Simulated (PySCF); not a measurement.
Gas-phase reaction: 4 AlH + C₃H₈ + CCl₂ + 3 Cl₂ = 4 Al(CH₃)Cl₂

Energies from PySCF, thermal terms from the rigid-rotor harmonic-oscillator model, ideal gas at 1 bar. † marks an energy on the PBE0/def2-TZVP geometry and frequencies; other levels use their own. CCSD(T) freezes the core. 6-31G* has spherical d functions here. All species are closed-shell singlets. Al(CH₃)Cl₂: computed as isolated molecules; such fragments, hydroxides, amides, oligomers or adducts are transient or little studied in the gas. CCSD(T) isn't extrapolated to the basis-set limit. Warning, large T1 diagnostic: CCl₂ (CCSD(T)/def2-TZVPP†).

CCSD(T)/def2-TZVPP† gives ΔH°(298 K) = -2816 kJ.

**Question.** What do M06-2X/def2-TZVP†, HF/6-31G*, ωB97X-V/def2-TZVP† give?

**Answer.** M06-2X/def2-TZVP†: -2863 kJ; HF/6-31G*: -2857 kJ; ωB97X-V/def2-TZVP†: -2874 kJ. For scale, ΔH°(298 K) is -2816 kJ at this level, -2821 kJ at ωB97M-V/def2-TZVP†, and runs from -3011 to -2613 kJ over the 19 levels computed.
